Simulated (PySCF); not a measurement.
Gas-phase reaction: N + 2 SiH3 + 3 Cl = SiCl3NH2 + SiH4

Computed with PySCF (xtb for GFN2) and rigid-rotor harmonic-oscillator thermochemistry at 1 bar. † marks an energy on the PBE0/def2-TZVP geometry and frequencies; other levels use their own. Open shells (unrestricted): N (multiplicity 4), SiH3 (multiplicity 2), Cl (multiplicity 2); the rest are closed-shell singlets. GFN2 has no spin-polarisation term. Spin-orbit splitting is ignored; it lowers the true energy and changes the entropy of Cl. B3LYP is the form with VWN-RPA correlation. SiCl3NH2: computed as isolated molecules; such fragments, hydroxides, amides, oligomers or adducts are transient or little studied in the gas.

```tsv
level	ΔH°(298 K), kJ
B3LYP/def2-TZVP†	-1719
GFN2-xTB	-2043
HF/def2-TZVP†	-1209
PBE/def2-TZVP†	[?]
PBE0/def2-QZVP†	[?]
r2SCAN/def2-TZVP†	-1774
ωB97M-V/def2-TZVP†	[?]
ωB97X-V/def2-TZVP†	[?]
```

Complete the blanks.


- PBE/def2-TZVP†, ΔH°(298 K), kJ: -1813
- PBE0/def2-QZVP†, ΔH°(298 K), kJ: -1781
- ωB97M-V/def2-TZVP†, ΔH°(298 K), kJ: -1828
- ωB97X-V/def2-TZVP†, ΔH°(298 K), kJ: -1810
